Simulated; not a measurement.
Job for the program: R-BHLYP/def2-TZVPP on C4H10O (SMILES CC(C)(C)O).

Input for the program:
```yaml
crystal:
  periodic: [false, false, false]
  atoms:
    - {symbol: C, position_ang: [0.29548600, -1.24360667, -0.82367996]}
    - {symbol: C, position_ang: [-0.01672048, 0.11464007, -0.20857245]}
    - {symbol: C, position_ang: [1.13663466, 0.59127701, 0.67453480]}
    - {symbol: C, position_ang: [-1.32383549, 0.06714680, 0.58294773]}
    - {symbol: O, position_ang: [-0.16478807, 1.00540275, -1.32935389]}
    - {symbol: H, position_ang: [1.21114515, -1.18869210, -1.41331154]}
    - {symbol: H, position_ang: [-0.51705963, -1.55501165, -1.48086834]}
    - {symbol: H, position_ang: [0.42504421, -1.99811352, -0.04657751]}
    - {symbol: H, position_ang: [2.05572254, 0.65563043, 0.09117232]}
    - {symbol: H, position_ang: [0.92255108, 1.58011708, 1.08892793]}
    - {symbol: H, position_ang: [1.30167681, -0.09116152, 1.51057683]}
    - {symbol: H, position_ang: [-1.56220419, 1.05180927, 0.99400040]}
    - {symbol: H, position_ang: [-1.25487908, -0.63379851, 1.41712701]}
    - {symbol: H, position_ang: [-2.14512043, -0.24199295, -0.06443288]}
    - {symbol: H, position_ang: [-0.36365310, 1.88635351, -0.99249046]}
basis:
  gaussian:
    orbitals: def2-TZVPP
hamiltonian:
  xc: {name: BHLYP}
scf: {lower_state_search: off}
```

It printed:

```
WARN dft: RAYON_NUM_THREADS=2 ignored (pool sized by the plan → 2); use --threads N
Functional definition: BHLYP
these checks for a lower state are left out or cut short: stability, starts, cluster_reference, orbital_swaps, neighbouring_geometries, increment
integrals: 0.24 GiB planned
1651 factors; their error is unknown
mean field: 2.33 GiB planned
mean field evaluation 1: about -6348.5429 eV, gradient 6.4e1 eV
mean field evaluation 2: about -6350.2216 eV, gradient 5.8e1 eV
mean field evaluation 4: about -6357.3015 eV, gradient 2.5e0 eV
mean field evaluation 8: about -6357.3115 eV, gradient 2.0e-2 eV
mean field evaluation 16: about -6357.3148 eV, gradient 3.4e-5 eV
mean field -6357.31476931 eV, -233.6270086295 hartree, gradient 2.5e-6 eV, S^2 0.000000; 0 other end points of the search recorded, 0 dependent functions left out
reference -6357.31496634 eV, -233.6270158702 hartree; 21, 21 occupied and 274, 274 virtual orbitals, 1651 factors
Total energy: -6357.31496634 eV, -233.6270158702 hartree
Checks for a lower state left out: stability, starts, cluster_reference, orbital_swaps, neighbouring_geometries, increment
```

The run converged.

Cost: roughly 6 core-seconds.
